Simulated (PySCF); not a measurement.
Gas-phase reaction: ZrCl2(OH)2 + ClO = ZrCl3OH + H + O2

Computed with PySCF and rigid-rotor harmonic-oscillator thermochemistry at 1 bar. † marks an energy on the PBE0/def2-TZVP geometry and frequencies; other levels use their own. Open shells (unrestricted): ClO (multiplicity 2, electronic degeneracy 4), H (multiplicity 2), O2 (multiplicity 3); the rest are closed-shell singlets. Spin-orbit splitting is ignored; it lowers the true energy and changes the entropy of ClO. B3LYP is the form with VWN-RPA correlation. Zr: scalar-relativistic def2 core potential, no spin-orbit coupling. ZrCl2(OH)2, ZrCl3OH: computed as isolated molecules; such fragments, hydroxides, amides, oligomers or adducts are transient or little studied in the gas. The harmonic model lacks anharmonicity and excited electronic states, which grow with temperature; levels with a mode under 35 cm⁻¹ are left out. Soft modes under 120 cm⁻¹ make the harmonic entropy rough for ZrCl2(OH)2, ZrCl3OH.

| level | ΔE electronic, kJ | ΔH°(298 K), kJ | ΔS°(298 K), J/K | ΔG°(2500 K), kJ |
|---|---|---|---|---|
| B3LYP/def2-TZVP† | 251 | 231 | 85 | 10 |
| BLYP/def2-TZVP† | 248 | 228 | 85 | 8 |
| M06-2X/def2-TZVP† | 245 | 225 | 85 | 5 |
| PBE/def2-SVP | 193 | 173 | 88 | -55 |
| PBE/def2-TZVP† | 235 | 215 | 85 | -5 |
| PBE0/def2-QZVP† | 241 | 221 | 85 | 1 |
| PBE0/def2-TZVP | 231 | 211 | 85 | -9 |
| r2SCAN/def2-TZVP† | 231 | 211 | 85 | -9 |
| LDA/def2-TZVP† | 281 | 261 | 85 | 41 |
| ωB97M-V/def2-TZVP† | 251 | 231 | 85 | 11 |
| ωB97X-V/def2-TZVP† | 238 | 218 | 85 | -2 |
ΔH° is lowest at PBE/def2-SVP and highest at LDA/def2-TZVP†. No reference value is set beside these.
